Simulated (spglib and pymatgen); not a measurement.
```yaml
crystal:
  lattice:
    - [4.33890, 0.00000, 0.00000]
    - [-2.16945, 3.75760, 0.00000]
    - [0.00000, 0.00000, 9.66877]
  atoms:
    - { symbol: Sr, position: [0.66667, 0.33333, 0.75227] }
    - { symbol: Sr, position: [0.66667, 0.33333, 0.24773] }
    - { symbol: Al, position: [0.00000, 0.00000, 0.50000] }
    - { symbol: Ga, position: [0.00000, 0.00000, 0.00000] }
    - { symbol: Ga, position: [0.33333, 0.66667, 0.50000] }
    - { symbol: Ga, position: [0.33333, 0.66667, 0.00000] }
```

Give the reciprocal lattice vectors (with 2π) and the volume of the Brillouin zone.

rows in 1/Å:
```
1.4481  0.8361  0.0000
0.0000  1.6721  0.0000
0.0000  0.0000  0.6498
```

Zone volume 1.574 Å⁻³.

How many irreducible k-points remain of a Γ-centred 12×12×4 mesh, with time reversal?

57 of 576.

Coordinates from mp-1218855 of the Materials Project (computed, not measured). Worked out with spglib and pymatgen to 0.01 Å.
